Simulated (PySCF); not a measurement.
Gas-phase reaction: 3 GeH2 + 2 C3H6 (cyclic) + 6 CH3 = 3 Ge(CH3)4

Computed with PySCF and rigid-rotor harmonic-oscillator thermochemistry at 1 bar. † marks an energy on the PBE0/def2-TZVP geometry and frequencies; other levels use their own. 6-31G* has spherical d functions here. Open shells (unrestricted): CH3 (multiplicity 2); the rest are closed-shell singlets. B3LYP is the form with VWN-RPA correlation. Ge: all electrons, no relativistic terms. GeH2: computed as isolated molecules; such fragments, hydroxides, amides, oligomers or adducts are transient or little studied in the gas. The harmonic model lacks anharmonicity and excited electronic states, which grow with temperature; levels with a mode under 35 cm⁻¹ are left out. Internal rotation in Ge(CH3)4 is treated as a harmonic vibration of one conformer, which makes the entropy rough.

ΔH° and ΔS° at 298 K: B3LYP/6-31G* -1871 kJ, -1170 J/K; B3LYP/def2-TZVP† -1874 kJ, -1169 J/K; BLYP/def2-TZVP† -1803 kJ, -1169 J/K; PBE/def2-SVP -2024 kJ, -1168 J/K; LDA/def2-TZVP† -2395 kJ, -1169 J/K.

Question: With the heat capacities included, give log10 K (1 bar) at 600, 800, 1000, 1800, 2000 K from B3LYP/6-31G*, B3LYP/def2-TZVP†, BLYP/def2-TZVP†, PBE/def2-SVP, LDA/def2-TZVP†.

Answer: 
| T (K) | B3LYP/6-31G* | B3LYP/def2-TZVP† | BLYP/def2-TZVP† | PBE/def2-SVP | LDA/def2-TZVP† |
|---|---|---|---|---|---|
| 600 | 102.0 | 102.4 | 96.2 | 115.5 | 147.7 |
| 800 | 61.6 | 62.0 | 57.3 | 71.8 | 96.0 |
| 1000 | 37.6 | 38.0 | 34.2 | 45.9 | 65.2 |
| 1800 | -4.2 | -3.7 | -5.8 | 0.7 | 11.4 |
| 2000 | -9.2 | -8.8 | -10.6 | -4.7 | 4.8 |
